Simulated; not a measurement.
# CaSiS3 (built on the sites of a database entry of CaSnO3): following an unstable mode, part 2 of 3

Aim: this structure of CaSiS3 (built on the sites of a database entry of CaSnO3) is to be tested for unstable modes, and one is followed downhill.

DFT LDA, scalar-relativistic, plane waves, PAW.

So far, highest frequency on the path or at a solved wavevector (cm⁻¹): step 2 (phonons on a q mesh) 476. Also lowest frequency on the path (cm⁻¹): step 2 -239.

The structure was built from a prototype and need not be the compound's stable phase.

### Step 6. Relaxation from the frozen mode

Starting from the lowest point found, all atoms and the cell are let go, so that strain and other modes of the same symmetry can join in.

Input file input.yaml:

```yaml
crystal:
  lattice:
    - [4.9888460449, 0.0, 0.0]
    - [0.0, 4.9888460449, 0.0]
    - [0.0, 0.0, 4.9888460449]
  atoms:
    - { symbol: Ca, position: [0.5013841232, 0.4986158768, 0.4986158768] }
    - { symbol: Si, position: [0.0694369316, -0.0694369316, -0.0694369316] }
    - { symbol: S, position: [-0.0001187237, 0.5312196324, 0.5312196324] }
    - { symbol: S, position: [0.4687803676, 0.0001187237, 0.5312196324] }
    - { symbol: S, position: [0.4687803676, 0.5312196324, 0.0001187237] }
kpoints:
  mp_grid: { grid: [6, 6, 6] }
hamiltonian:
  xc: lda
scf:
  occupations: { method: methfessel_paxton, width: 0.15 }
output:
  forces: true
  stress: true
  eigenvalues: true
relax:
  adjacent_minimum: "off"
  f_tol: 0.002
  max_steps: 120
  cell: { stress_tol: 0.03 }
```

The run is started by

```
$ dft run input.yaml --threads 4 --pin off --max-ram 7168MiB --backend cpu --events-out ev --progress --plain --runs-dir out
```

Numbers of over 12 decimals in the logs are rounded to 6 here.

What it wrote:

```text
[...]
Crystal: 5 atoms, lattice volume = 124.165 Å³
Basis set: ecut = 420 eV, 2469 PW (Γ)
Bands: 21, of which v1, the nominal top of the filled ones, is band 16 counted from 1 (15 counted from 0)
Symmetry: 6 space group operations
[...]
k-points: 32 of 216 (time reversal used)
[...]
SCF iter   1: F=—  HF=-4989.161845 eV  |F-HF|=—  |Δ(HF+E_count)|=         —  Δρ=4.90e-3  dr2=2.62e-2  ethr=1.77e-3  ⟨swp⟩=8.6  Hψ=3941  notcnv=0
[...]
SCF iter   7: F=-4989.155698 eV  HF=-4989.155698 eV  |F-HF|=4.53e-9  |Δ(HF+E_count)|=  6.29e-10  S|Δr|=    0.00e0  Δρ=3.21e-6  dr2=2.09e-8  ethr=3.13e-10  ⟨swp⟩=5.5  Hψ=2796  notcnv=0
SCF 1 converged in 7 iterations: F = -4989.155698 eV  dr2 = 2.09e-8
[...]
relax step   1: F+E_penalty+E_count = -4989.15569824 eV  Δ(F+E_penalty+E_count) = +0.000e0 eV  max|allowed force component| = 1.602e0 eV/Å  Δτ_max = 0.0000 Å  P = +0.359 GPa  Ω = 124.165 Å³  (7 SCF iters, dr2 threshold 1.00e-7 eV, accepted)
Crystal: 5 atoms, lattice volume = 125.842 Å³
Basis set: ecut = 420 eV, 2505 PW (Γ)
[...]
SCF iter   7: F=-4990.100438 eV  HF=-4990.100438 eV  |F-HF|=7.92e-8  |Δ(HF+E_count)|=   3.14e-7  S|Δr|=    0.00e0  Δρ=9.16e-6  dr2=1.26e-7  ethr=1.56e-9  ⟨swp⟩=6.5  Hψ=3094  notcnv=0
SCF 2 converged in 7 iterations: F = -4990.100438 eV  dr2 = 1.26e-7
relax step   2: F+E_penalty+E_count = -4990.10043803 eV  Δ(F+E_penalty+E_count) = -9.447e-1 eV  max|allowed force component| = 1.773e0 eV/Å  Δτ_max = 0.1949 Å  P = +0.448 GPa  Ω = 125.842 Å³  energy of the carried Pulay correction = -9.901e-5 eV  (7 SCF iters, dr2 threshold 5.00e-7 eV, accepted)
Crystal: 5 atoms, lattice volume = 126.361 Å³
[...]
SCF iter   8: F=-4991.154930 eV  HF=-4991.154930 eV  |F-HF|=1.05e-8  |Δ(HF+E_count)|=   9.02e-8  S|Δr|=    0.00e0  Δρ=3.81e-6  dr2=2.08e-8  ethr=1.56e-9  ⟨swp⟩=5.9  Hψ=2935  notcnv=0
SCF 3 converged in 8 iterations: F = -4991.154930 eV  dr2 = 2.08e-8
relax step   3: F+E_penalty+E_count = -4991.15492986 eV  Δ(F+E_penalty+E_count) = -1.054e0 eV  max|allowed force component| = 1.655e0 eV/Å  Δτ_max = 0.1950 Å  P = +1.496 GPa  Ω = 126.361 Å³  energy of the carried Pulay correction = -1.294e-4 eV  (8 SCF iters, dr2 threshold 5.00e-7 eV, accepted)
[... from here on, the SCF cycles and remarks between the steps are left out ...]
relax step   4: F+E_penalty+E_count = -4992.05071165 eV  Δ(F+E_penalty+E_count) = -8.958e-1 eV  max|allowed force component| = 1.288e0 eV/Å  Δτ_max = 0.1971 Å  P = +3.271 GPa  Ω = 128.269 Å³  energy of the carried Pulay correction = -2.400e-4 eV  (8 SCF iters, dr2 threshold 5.00e-7 eV, accepted)
relax step   5: F+E_penalty+E_count = -4992.72176334 eV  Δ(F+E_penalty+E_count) = -6.711e-1 eV  max|allowed force component| = 9.481e-1 eV/Å  Δτ_max = 0.1951 Å  P = +3.874 GPa  Ω = 132.705 Å³  energy of the carried Pulay correction = -4.907e-4 eV  (7 SCF iters, dr2 threshold 5.00e-7 eV, accepted)
relax step   6: F+E_penalty+E_count = -4993.20703063 eV  Δ(F+E_penalty+E_count) = -4.853e-1 eV  max|allowed force component| = 4.039e-1 eV/Å  Δτ_max = 0.1963 Å  P = +3.289 GPa  Ω = 140.314 Å³  energy of the carried Pulay correction = -9.014e-4 eV  (7 SCF iters, dr2 threshold 5.00e-7 eV, accepted)
relax step   7: F+E_penalty+E_count = -4993.50888429 eV  Δ(F+E_penalty+E_count) = -3.019e-1 eV  max|allowed force component| = 1.706e-1 eV/Å  Δτ_max = 0.1708 Å  P = +1.610 GPa  Ω = 154.833 Å³  energy of the carried Pulay correction = -1.623e-3 eV  (7 SCF iters, dr2 threshold 5.00e-7 eV, accepted)
relax step   8: F+E_penalty+E_count = -4993.58518718 eV  Δ(F+E_penalty+E_count) = -7.630e-2 eV  max|allowed force component| = 1.566e-1 eV/Å  Δτ_max = 0.0580 Å  P = +0.494 GPa  Ω = 162.042 Å³  energy of the carried Pulay correction = -1.955e-3 eV  (6 SCF iters, dr2 threshold 5.00e-7 eV, accepted)
relax step   9: F+E_penalty+E_count = -4993.63850614 eV  Δ(F+E_penalty+E_count) = -5.332e-2 eV  max|allowed force component| = 1.286e-1 eV/Å  Δτ_max = 0.0692 Å  P = +0.435 GPa  Ω = 165.505 Å³  energy of the carried Pulay correction = -2.109e-3 eV  (6 SCF iters, dr2 threshold 5.00e-7 eV, accepted)
relax step  10: F+E_penalty+E_count = -4993.67105098 eV  Δ(F+E_penalty+E_count) = -3.254e-2 eV  max|allowed force component| = 4.102e-2 eV/Å  Δτ_max = 0.0552 Å  P = +0.092 GPa  Ω = 168.478 Å³  energy of the carried Pulay correction = -2.238e-3 eV  (7 SCF iters, dr2 threshold 5.00e-7 eV, accepted)
relax step  11: F+E_penalty+E_count = -4993.67961183 eV  Δ(F+E_penalty+E_count) = -8.561e-3 eV  max|allowed force component| = 2.093e-2 eV/Å  Δτ_max = 0.0367 Å  P = +0.037 GPa  Ω = 169.522 Å³  energy of the carried Pulay correction = -2.282e-3 eV  (6 SCF iters, dr2 threshold 5.00e-7 eV, accepted)
relax step  12: F+E_penalty+E_count = -4993.67976183 eV  Δ(F+E_penalty+E_count) = -1.500e-4 eV  max|allowed force component| = 1.435e-2 eV/Å  Δτ_max = 0.0051 Å  P = -0.015 GPa  Ω = 169.281 Å³  energy of the carried Pulay correction = -2.272e-3 eV  (6 SCF iters, dr2 threshold 2.74e-8 eV, accepted)
relax step  13: F+E_penalty+E_count = -4993.67976649 eV  Δ(F+E_penalty+E_count) = -4.665e-6 eV  max|allowed force component| = 1.234e-2 eV/Å  Δτ_max = 0.0036 Å  P = -0.003 GPa  Ω = 169.294 Å³  energy of the carried Pulay correction = -2.273e-3 eV  (6 SCF iters, dr2 threshold 1.29e-8 eV, accepted)
relax step  14: F+E_penalty+E_count = -4993.67980707 eV  Δ(F+E_penalty+E_count) = -4.057e-5 eV  max|allowed force component| = 4.823e-3 eV/Å  Δτ_max = 0.0026 Å  P = +0.006 GPa  Ω = 169.218 Å³  energy of the carried Pulay correction = -2.269e-3 eV  (6 SCF iters, dr2 threshold 9.52e-9 eV, accepted)
relax step  15: F+E_penalty+E_count = -4993.67980848 eV  Δ(F+E_penalty+E_count) = -1.411e-6 eV  max|allowed force component| = 2.322e-3 eV/Å  Δτ_max = 0.0004 Å  P = +0.004 GPa  Ω = 169.289 Å³  energy of the carried Pulay correction = -2.272e-3 eV  (5 SCF iters, dr2 threshold 1.45e-9 eV, accepted)
relax step  16: F+E_penalty+E_count = -4993.67980849 eV  Δ(F+E_penalty+E_count) = -1.327e-8 eV  max|allowed force component| = 5.137e-4 eV/Å  Δτ_max = 0.0001 Å  P = -0.002 GPa  Ω = 169.301 Å³  energy of the carried Pulay correction = -2.273e-3 eV  (5 SCF iters, dr2 threshold 3.37e-10 eV, accepted)
relax step  17: F+E_penalty+E_count = -4993.72581753 eV  Δ(F+E_penalty+E_count) = -4.601e-2 eV  max|allowed force component| = 4.288e-3 eV/Å  Δτ_max = 0.0000 Å  P = +0.307 GPa  Ω = 169.301 Å³  stress off target by 6.77e-1 GPa  SCF on the basis re-selected at this cell (its energy is not comparable with the rows above)  (8 SCF iters)
relax step  18: F+E_penalty+E_count = -4993.73509378 eV  Δ(F+E_penalty+E_count) = -9.276e-3 eV  max|allowed force component| = 4.172e-2 eV/Å  Δτ_max = 0.0192 Å  P = +0.198 GPa  Ω = 171.305 Å³  energy of the carried Pulay correction = -1.064e-4 eV  (6 SCF iters, dr2 threshold 5.00e-7 eV, accepted)
relax step  19: F+E_penalty+E_count = -4993.74450435 eV  Δ(F+E_penalty+E_count) = -9.411e-3 eV  max|allowed force component| = 7.823e-2 eV/Å  Δτ_max = 0.0409 Å  P = +0.040 GPa  Ω = 173.808 Å³  energy of the carried Pulay correction = -2.399e-4 eV  (7 SCF iters, dr2 threshold 5.00e-7 eV, accepted)
relax step  20: F+E_penalty+E_count = -4993.74643176 eV  Δ(F+E_penalty+E_count) = -1.927e-3 eV  max|allowed force component| = 3.563e-2 eV/Å  Δτ_max = 0.0069 Å  P = -0.017 GPa  Ω = 173.698 Å³  energy of the carried Pulay correction = -2.242e-4 eV  (5 SCF iters, dr2 threshold 3.82e-7 eV, accepted)
relax step  21: F+E_penalty+E_count = -4993.74674962 eV  Δ(F+E_penalty+E_count) = -3.179e-4 eV  max|allowed force component| = 3.917e-3 eV/Å  Δτ_max = 0.0113 Å  P = +0.072 GPa  Ω = 172.484 Å³  energy of the carried Pulay correction = -1.276e-4 eV  (6 SCF iters, dr2 threshold 7.94e-8 eV, accepted)
relax step  22: F+E_penalty+E_count = -4993.74691653 eV  Δ(F+E_penalty+E_count) = -1.669e-4 eV  max|allowed force component| = 1.565e-3 eV/Å  Δτ_max = 0.0056 Å  P = -0.001 GPa  Ω = 173.092 Å³  energy of the carried Pulay correction = -1.747e-4 eV  (6 SCF iters, dr2 threshold 1.86e-8 eV, accepted)
[...]
SCF iter   6: F=-4993.747497 eV  HF=-4993.747497 eV  |F-HF|=2.27e-11  |Δ(HF+E_count)|=  1.70e-10  S|Δr|=    0.00e0  Δρ=5.77e-8  dr2=1.59e-11  ethr=1.00e-12  ⟨swp⟩=7.2  Hψ=3671  notcnv=0
SCF 23 converged in 6 iterations: F = -4993.747497 eV  dr2 = 1.59e-11
relax step  23: F+E_penalty+E_count = -4993.74749732 eV  Δ(F+E_penalty+E_count) = -5.808e-4 eV  max|allowed force component| = 1.584e-3 eV/Å  Δτ_max = 0.0000 Å  P = +0.002 GPa  Ω = 173.092 Å³  stress off target by 1.60e-2 GPa  SCF on the basis re-selected at this cell (its energy is not comparable with the rows above)  (6 SCF iters)
[...]
SCF converged after 6 iterations
[...]
Free energy (F): -4993.747497 eV
[...]
Internal energy: -4993.747501 eV  (E = F + TS)
E sigma→0 (E₀):  -4993.747498 eV
Entropy (-TS):   0.000004 eV (0.001 meV/atom)
Fermi energy:    1.744543 eV
Step filling:    the computed levels leave a gap of 0.8285 eV = 5.5 smearing widths at the electron count; against every level under it full and every level over it empty, smearing changes F+E_penalty+E_count by +2.11e-4 meV and its σ→0 estimate by -6.99e-4 meV
[...]
--- Forces (eV/Å), atoms counted from 1 ---
  atom   1  Ca    -0.00070756     0.00070756     0.00070756
  atom   2  Si     0.00158596    -0.00158596    -0.00158596
  atom   3  S      0.00112486     0.00099636     0.00099636
  atom   4  S     -0.00099636    -0.00112486     0.00099636
  atom   5  S     -0.00099636     0.00099636    -0.00112486
  max |Σ_I F_I| component: 1.05e-5 eV/Å
--- Stress (GPa, compression-positive) ---
        0.001713      -0.007163      -0.007163
       -0.007163       0.001713       0.007163
       -0.007163       0.007163       0.001713
  P = ⅓ Tr σ = 0.0017 GPa (0.017 kbar)
--- Band table (eV; the first three rows and the last of 32) ---
  k-point 0: bands = [... 12 lower, -0.8429, 0.1910, 0.1910, 1.1129, 2.3825, 3.7624, 4.7968, 4.8004, ... 1 higher]
  k-point 1: bands = [... 12 lower, -0.8259, 0.0247, 0.1434, 0.9904, 2.4878, 3.8153, 4.7732, 5.0383, ... 1 higher]
  k-point 2: bands = [... 12 lower, -0.8054, -0.2251, 0.0171, 0.7942, 2.6422, 4.0815, 4.8629, 5.2783, ... 1 higher]
  k-point 31: bands = [... 12 lower, -0.6446, -0.0723, -0.0723, 1.3302, 2.1587, 4.7863, 5.5854, 5.5854, ... 1 higher]
--- Relaxed structure (21 steps of the walk, 21 accepted, 2 SCFs on fresh bases) ---
  F+E_penalty+E_count = -4993.74749732 eV   max|allowed force component| = 1.584e-3 eV/Å   (the final SCF, on the basis selected at the relaxed cell)
  cell:  # Å, volume = 173.0919 Å³
    - [5.614133, -0.493211, -0.493211]
    - [-0.493211, 5.614133, 0.493211]
    - [-0.493211, 0.493211, 5.614133]
  atoms:
    - { symbol: Ca, position: [0.473334, 0.526666, 0.526666] }
    - { symbol: Si, position: [0.223818, -0.223818, -0.223818] }
    - { symbol: S, position: [-0.042354, 0.573267, 0.573267] }
    - { symbol: S, position: [0.426733, 0.042354, 0.573267] }
    - { symbol: S, position: [0.426733, 0.573267, 0.042354] }
```

Run time: 61 s. Hardware: 4 threads of Arm Neoverse V2, shared host; peak memory 0.46 GiB; 3.9 min of CPU time.

Step by step (22 of 23):

```csv
step,energy less that of the first step (eV),largest force component (eV/Å),pressure (GPa),volume (Å³)
1,0.0000,1.6019,0.36,124.17
2,-0.9447,1.7727,0.45,125.84
3,-1.9992,1.6546,1.50,126.36
4,-2.8950,1.2878,3.27,128.27
5,-3.5661,0.9481,3.87,132.70
6,-4.0513,0.4039,3.29,140.31
7,-4.3532,0.1706,1.61,154.83
8,-4.4295,0.1566,0.49,162.04
9,-4.4828,0.1286,0.43,165.50
10,-4.5154,0.0410,0.09,168.48
11,-4.5239,0.0209,0.04,169.52
13,-4.5241,0.0123,0.00,169.29
14,-4.5241,0.0048,0.01,169.22
15,-4.5241,0.0023,0.00,169.29
16,-4.5241,0.0005,0.00,169.30
17*,-4.5701,0.0043,0.31,169.30
18,-4.5794,0.0417,0.20,171.31
19,-4.5888,0.0782,0.04,173.81
20,-4.5907,0.0356,-0.02,173.70
21,-4.5911,0.0039,0.07,172.48
22,-4.5912,0.0016,0.00,173.09
23*,-4.5918,0.0016,0.00,173.09
```

Relaxation steps marked * repeat the geometry before them on a plane-wave basis chosen anew for their cell, so energy and pressure can jump there. Other such steps can lie between the rows shown.

Forces are held to the 6 operations that the run works with; a distortion that breaks them can't arise in this run.

```csv
cell as run,before,after,change
a (Å),4.989,5.657,+13.4 %
b (Å),4.989,5.657,+13.4 %
c (Å),4.989,5.657,+13.4 %
α (°),90.00,79.59,-11.6 %
β (°),90.00,100.41,+11.6 %
γ (°),90.00,100.41,+11.6 %
volume (Å³/atom),24.83,34.62,+39.4 %
```

The atoms that moved most (Å, as changes of fractional coordinates times the final cell):

```csv
atom,dx,dy,dz,length
Si2,1.019,-1.019,-1.019,1.765
S4,-0.278,0.279,0.278,0.481
S5,-0.278,0.278,0.279,0.481
S3,-0.279,0.278,0.278,0.481
Ca1,-0.185,0.185,0.185,0.321
```

Final coordinates:

```cif
data_structure
_symmetry_space_group_name_H-M 'P 1'
_symmetry_Int_Tables_number 1
_cell_length_a 5.6573
_cell_length_b 5.6573
_cell_length_c 5.6573
_cell_angle_alpha 79.593
_cell_angle_beta 100.407
_cell_angle_gamma 100.407
_cell_volume 173.09
loop_
_atom_site_label
_atom_site_type_symbol
_atom_site_fract_x
_atom_site_fract_y
_atom_site_fract_z
_atom_site_occupancy
Ca1 Ca 0.47333 0.52667 0.52667 1
Si2 Si 0.22382 0.77618 0.77618 1
S3 S 0.95765 0.57327 0.57327 1
S4 S 0.42673 0.04235 0.57327 1
S5 S 0.42673 0.57327 0.04235 1
```

Numbers from this step:

```yaml
pressure: 0.001713 GPa
volume_per_atom: 34.62 Å³
gap_on_the_k_mesh: 0.8285 eV
```

The distorted start has space group R3m; the relaxation ends in R3m.

### Step 7. The new phase in its own primitive cell

The relaxed structure is symmetrised, reduced to its primitive cell and relaxed tightly, as its phonons need.

Input file input.yaml:

```yaml
crystal:
  lattice:
    - [3.6210385591, 2.0906075868, 3.810832892]
    - [-3.6210385591, 2.0906075868, 3.810832892]
    - [0.0, -4.1812151737, 3.810832892]
  atoms:
    - { symbol: Ca, position: [0.4733336316, 0.4733336316, 0.4733336316] }
    - { symbol: Si, position: [0.2238176223, 0.2238176223, 0.2238176223] }
    - { symbol: S, position: [0.4267331416, 0.4267331416, 0.9576455291] }
    - { symbol: S, position: [0.9576455291, 0.4267331416, 0.4267331416] }
    - { symbol: S, position: [0.4267331416, 0.9576455291, 0.4267331416] }
kpoints:
  mp_grid: { grid: [6, 6, 6] }
hamiltonian:
  xc: lda
scf:
  occupations: { method: fixed }
output:
  forces: true
  stress: true
  eigenvalues: true
relax:
  adjacent_minimum: "off"
  f_tol: 0.001
  max_steps: 60
  cell: { stress_tol: 0.01 }
```

What it wrote:

```text
[...]
Crystal: 5 atoms, lattice volume = 173.092 Å³
Basis set: ecut = 420 eV, 3403 PW (Γ)
Bands: 21, of which v1, the nominal top of the filled ones, is band 16 counted from 1 (15 counted from 0)
Symmetry: 6 space group operations
[...]
k-points: 32 of 216 (time reversal used)
[...]
cell:  # Å, volume = 173.1642 Å³
    - [3.618579, 2.089188, 3.817607]
    - [-3.618579, 2.089188, 3.817607]
    - [0, -4.178376, 3.817607]
  atoms:
    - { symbol: Ca, position: [0.473123, 0.473123, 0.473123] }
    - { symbol: Si, position: [0.224006, 0.224006, 0.224006] }
    - { symbol: S, position: [0.426861, 0.426861, 0.957411] }
    - { symbol: S, position: [0.957411, 0.426861, 0.426861] }
    - { symbol: S, position: [0.426861, 0.957411, 0.426861] }
[key lines of the parts left out:]
SCF converged after 7 iterations
Free energy (F): -4993.747515 eV
Fermi energy:    1.329498 eV
P = ⅓ Tr σ = 0.0001 GPa (0.001 kbar)
```

The job ended after 20 s (4 threads; peak memory 0.46 GiB; 78 s of CPU time).

The steps of the relaxation:

```csv
step,energy less that of the first step (eV),largest force component (eV/Å),pressure (GPa),volume (Å³)
1,0.0000,0.0027,0.00,173.09
2,0.0000,0.0010,0.00,173.14
3,0.0000,0.0039,0.00,173.17
4,0.0000,0.0040,0.00,173.17
5,0.0000,0.0001,0.00,173.16
6*,0.0000,0.0001,0.00,173.16
```

Relaxation steps marked * repeat the geometry before them on a plane-wave basis chosen anew for their cell, so energy and pressure can jump there. Relaxation step 4 was tried and not accepted.

Forces are held to the 6 operations that the run works with; a distortion that breaks them can't arise in this run.

```csv
"conventional cell, symmetrised",before,after,change
a (Å),7.242,7.237,-0.1 %
b (Å),7.242,7.237,-0.1 %
c (Å),11.432,11.453,+0.2 %
volume (Å³/atom),34.62,34.63,+0.0 %
```

Numbers from this step:

- pressure: 9.05e-5 GPa
- gap on the k-mesh: 0.8309 eV
- volume per atom: 34.63 Å³
- direct gap on mesh: 0.8309 eV

The largest force component left is 0.13 meV/Å and the pressure is 0.000 GPa, within the tolerances set. The cell now holds 34.63 Å³/atom.

[end of part 2 of 3]

[Logs are printed without paths, hosts, clocks, repeated set-up lines and the standing remarks that a program may print on its own settings, such as how far it seeks lower states.]

[Hosts, paths, dates, database ids (printed as entryN), source tags and the programs' standing remarks are cut or masked in the printed files.]
